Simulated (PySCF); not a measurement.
Gas-phase reaction: 2 BH2Cl + 2 HCl = 2 BCl2 + 3 H2

Energies from PySCF (xtb for GFN2), thermal terms from the rigid-rotor harmonic-oscillator model, ideal gas at 1 bar. † marks an energy on the PBE0/def2-TZVP geometry and frequencies; other levels use their own. MP2 and CCSD(T) freeze the core. Open shells (unrestricted): BCl2 (multiplicity 2); the rest are closed-shell singlets. GFN2 has no spin-polarisation term. BH2Cl: computed as isolated molecules; such fragments, hydroxides, amides, oligomers or adducts are transient or little studied in the gas. MP2 isn't extrapolated to the basis-set limit. CCSD(T) isn't extrapolated to the basis-set limit.

| level | ΔH°(298 K), kJ |
|---|---|
| BLYP/def2-TZVP† | 250 |
| CCSD(T)/def2-SVP† | … |
| GFN2-xTB | … |
| HF/def2-TZVP† | … |
| M06-2X/def2-TZVP† | 263 |
| MP2/def2-SVP† | 261 |
| PBE0/def2-QZVP† | … |
| PBE0/def2-SVP† | 261 |

Q: Complete the blanks.

A: 
- CCSD(T)/def2-SVP†, ΔH°(298 K), kJ: 273
- GFN2-xTB, ΔH°(298 K), kJ: 470
- HF/def2-TZVP†, ΔH°(298 K), kJ: 253
- PBE0/def2-QZVP†, ΔH°(298 K), kJ: 270
